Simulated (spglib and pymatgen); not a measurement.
**Zr$_{6}$Ni$_{23}$: a form to analyse**

A powder of Zr$_{6}$Ni$_{23}$ is cubic.

Simulated powder pattern, Mo Kα, λ = 0.71073 Å (kinematic, ideal powder, no thermal factors, no anomalous dispersion; the 18 strongest lines at most, above 1 %, up to 2θ = 45°):

```tsv
2θ (°)	I/Imax (%)
17.53	17
18.60	55
20.26	100
21.20	17
21.51	9.5
22.69	9.0
23.53	7.7
27.64	6.9
28.81	6.8
30.60	13
31.25	7.5
32.92	8.5
34.51	7.4
35.48	17
36.05	13
37.53	9.0
41.20	6.9
41.70	6.3
```

Problem. Assign Miller indices and find the cell.

Solution. Centring F, a = 11.427 Å, b = 11.427 Å, c = 11.427 Å, α = 90.00°, β = 90.00°, γ = 90.00°. Lines: 17.53° (422), 18.60° (511)+(333), 20.26° (440), 21.20° (531), 21.51° (600)+(442), 22.69° (620), 23.53° (533), 27.64° (731)+(553), 28.81° (800), 30.60° (822)+(660), 31.25° (555)+(751), 32.92° (753)+(911), 34.51° (931), 35.48° (844), 36.05° (933)+(771), 37.53° (951)+(773), 41.20° (880), 41.70° (11 3 1)+(971). The structure behind the pattern has space group Fm-3m (No. 225); the lines alone need not fix it.

Coordinates from mp-1194271 of the Materials Project (computed, not measured). By spglib and pymatgen, symprec 0.01 Å.
